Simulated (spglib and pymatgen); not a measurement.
Simulated powder pattern, Cu Kα, λ = 1.54184 Å (kinematic, ideal powder, no thermal factors, no anomalous dispersion; the 14 strongest lines at most, above 1 %, up to 2θ = 90°):

```
2θ (°)  I/Imax (%)
------  ----------
31.29          9.7
32.09           18
35.82           80
36.53           77
37.90          100
47.17           12
53.66           28
56.71           16
58.67           20
59.65           12
65.28          9.5
66.66           11
73.32           12
77.19           18
```

### Question
Pick the candidate that matches the pattern.
A. Hf5CuSb3, P6₃/mcm (No. 193), a = b = 8.5212 Å, c = 5.7171 Å, α = β = 90.00°, γ = 120.00°
B. Y3Cu3Sb4, I-43d (No. 220), a = b = c = 9.5678 Å, α = β = γ = 90.00°
C. Ti5CuSb3, P6₃/mcm (No. 193), a = b = 8.1535 Å, c = 5.4780 Å, α = β = 90.00°, γ = 120.00°
D. La3HfSb5, P6₃/mcm (No. 193), a = b = 9.6707 Å, c = 6.3951 Å, α = β = 90.00°, γ = 120.00°

### Answer
A, Hf5CuSb3, P6₃/mcm (No. 193), a = b = 8.5212 Å, c = 5.7171 Å, α = β = 90.00°, γ = 120.00°

Other candidates: La3HfSb5, DFT-relaxed, Materials Project mp-9436; Y3Cu3Sb4, DFT-relaxed, Materials Project mp-1106051; Ti5CuSb3, DFT-relaxed, Materials Project mp-1188172.

The structure is the DFT-relaxed one (GGA, GGA+U or r2SCAN) of Materials Project entry mp-1105851. Analysis: spglib and pymatgen, 0.01 Å.
